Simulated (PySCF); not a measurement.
Gas-phase reaction: WO2(OH)2 + O3 ⇌ WO3 + 2 HO2

Method: PySCF energies plus ideal-gas RRHO corrections (1 bar). † marks an energy on the PBE0/def2-TZVP geometry and frequencies; other levels use their own. MP2 and CCSD(T) freeze the core. Open shells (unrestricted): HO2 (multiplicity 2); the rest are closed-shell singlets. B3LYP is the form with VWN-RPA correlation. W: scalar-relativistic def2 core potential, no spin-orbit coupling. No R ln 2 is added for the mirror-image form of WO2(OH)2. MP2 isn't extrapolated to the basis-set limit; its ΔH°(298 K) is 477.4 kJ in def2-SVP and 514.4 kJ in def2-TZVPP. CCSD(T) isn't extrapolated to the basis-set limit; its ΔH°(298 K) is 416.6 kJ in def2-SVP and 445.9 kJ in def2-TZVPP. The harmonic model lacks anharmonicity and excited electronic states, which grow with temperature; levels with a mode under 35 cm⁻¹ are left out. Strong static correlation: O3. Warning, large T1 diagnostic: O3, WO2(OH)2, WO3 (CCSD(T)/def2-SVP†).

| level | ΔE electronic, kJ | ΔH°(298 K), kJ | ΔS°(298 K), J/K | ΔG°(1400 K), kJ |
|---|---|---|---|---|
| B3LYP/def2-TZVP† | 405 | 400 | 171 | 180 |
| CCSD(T)/def2-SVP† | 421 | 417 | 171 | 196 |
| M06-2X/def2-TZVP† | 422 | 418 | 171 | 197 |
| MP2/def2-TZVPP† | 519 | 514 | 171 | 294 |
| PBE/def2-SVP | 439 | 434 | 163 | 226 |
| PBE0/def2-SVP† | 403 | 398 | 171 | 178 |
ΔH° is lowest at PBE0/def2-SVP† and highest at MP2/def2-TZVPP†. No reference value is set beside these.
